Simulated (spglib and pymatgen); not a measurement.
Total pair distribution g(r) of the ideal crystal, all pairs weighted alike, broadened by a Gaussian of σ = 0.08 Å:

```tsv
r (Å)	g(r)
1.7	0.00
1.8	0.11
1.9	0.78
2.0	1.55
2.1	2.11
2.2	1.55
2.3	0.28
2.4	0.01
2.5	0.00
2.6	0.00
2.7	0.16
2.8	1.83
2.9	4.82
3.0	4.07
3.1	1.64
3.2	0.23
3.3	0.01
3.4	0.05
3.5	0.59
3.6	1.41
3.7	0.72
3.8	0.24
3.9	0.54
4.0	0.40
4.1	0.14
4.2	0.66
4.3	1.32
4.4	1.06
4.5	0.94
4.6	0.56
4.7	1.19
4.8	1.55
4.9	1.76
5.0	1.93
5.1	2.02
5.2	2.71
5.3	0.98
5.4	0.08
5.5	0.00
5.6	0.03
5.7	0.37
5.8	1.12
5.9	0.86
6.0	0.61
```

### Question
Which structure gives this pair distribution?
A. PbI2, P6₃mc (No. 186), a = b = 4.6178 Å, c = 14.5512 Å, α = β = 90.00°, γ = 120.00°
B. PbF3, P4₂/mcm (No. 132), a = b = 5.3422 Å, c = 8.8780 Å, α = β = γ = 90.00°
C. PbF4, I4/mmm (No. 139), a = b = 4.2935 Å, c = 7.8660 Å, α = β = γ = 90.00°
D. PbSe, Cmcm (No. 63), a = 4.3098 Å, b = 12.2679 Å, c = 4.4505 Å, α = β = γ = 90.00°

### Answer
C, PbF4, I4/mmm (No. 139), a = b = 4.2935 Å, c = 7.8660 Å, α = β = γ = 90.00°

Other candidates: PbSe, DFT-relaxed, Materials Project mp-1063670; PbF3, DFT-relaxed, Materials Project mp-20652; PbI2, DFT-relaxed, Materials Project mp-567503.

The structure is the DFT-relaxed one (GGA, GGA+U or r2SCAN) of Materials Project entry mp-341. (spglib and pymatgen; tolerance 0.01 Å.)
